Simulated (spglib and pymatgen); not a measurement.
Tb(Al$_{2}$Fe)$_{4}$ in I4/mmm

Space group I4/mmm (No. 139); a = b = 8.714 Å, c = 4.989 Å, α = β = γ = 90.00°

```csv
atom,site,symmetry,x,y,z
Tb,2a,4/mmm,0.0000,0.0000,0.0000
Al,8i,m2m.,0.0000,0.3420,0.0000
Al,8j,m2m.,0.0000,0.2224,0.5000
Fe,8f,..2/m,0.2500,0.2500,0.2500
```

In the conventional cell, repeated periodically, the Al atom at (0.0000, 0.3420, 0.0000) of the first cell is removed; no atom relaxes.

Question: Give the symmetry of the changed crystal and its independent sites.

Answer: Orthorhombic, point group mm2 (order 4, from 16), Pearson symbol oP25. (No energy is implied.) Sites in one of the equivalent settings:

Space group Pmm2 (No. 25); a = 4.9888 Å, b = c = 8.7135 Å, α = β = γ = 90.00°

```csv
atom,site,symmetry,x,y,z
Tb,1a,mm2,0.0000,0.0000,0.0000
Al,2h,m..,0.5000,0.1580,0.5000
Al,1a,mm2,0.0000,0.0000,0.6580
Al,2g,m..,0.0000,0.2776,0.5000
Al,1c,mm2,0.5000,0.0000,0.7776
Al,1c,mm2,0.5000,0.0000,0.2224
Fe,4i,1,0.7500,0.7500,0.7500
Tb,1d,mm2,0.5000,0.5000,0.5000
Al,2g,m..,0.0000,0.3420,0.0000
Al,1d,mm2,0.5000,0.5000,0.8420
Al,1d,mm2,0.5000,0.5000,0.1580
Al,2h,m..,0.5000,0.2224,0.0000
Al,1b,mm2,0.0000,0.5000,0.2776
Al,1b,mm2,0.0000,0.5000,0.7224
Fe,4i,1,0.2500,0.2500,0.2500
```

Structure: Materials Project mp-3546, relaxed with DFT. By spglib and pymatgen, symprec 0.01 Å.
